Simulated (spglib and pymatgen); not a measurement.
## YEr: one structure

```yaml
crystal:
  lattice:
    - [3.59884, 0.00000, 0.00000]
    - [-1.79942, 3.11669, 0.00000]
    - [0.00000, 0.00000, 5.78266]
  atoms:
    - { symbol: Y, position: [0.00000, 0.00000, 0.00000] }
    - { symbol: Er, position: [0.33333, 0.66667, 0.50000] }
```

### Question
Write the same structure as an XYZ file.

### Answer

```xyz
2
Lattice="3.5988 0.0000 0.0000 -1.7994 3.1167 0.0000 0.0000 0.0000 5.7827" Properties=species:S:1:pos:R:3 pbc="T T T"
Y      0.0000     0.0000     0.0000
Er     0.0000     2.0778     2.8913
```

Coordinates from mp-1215904 of the Materials Project (computed, not measured). Worked out with spglib and pymatgen to 0.01 Å.
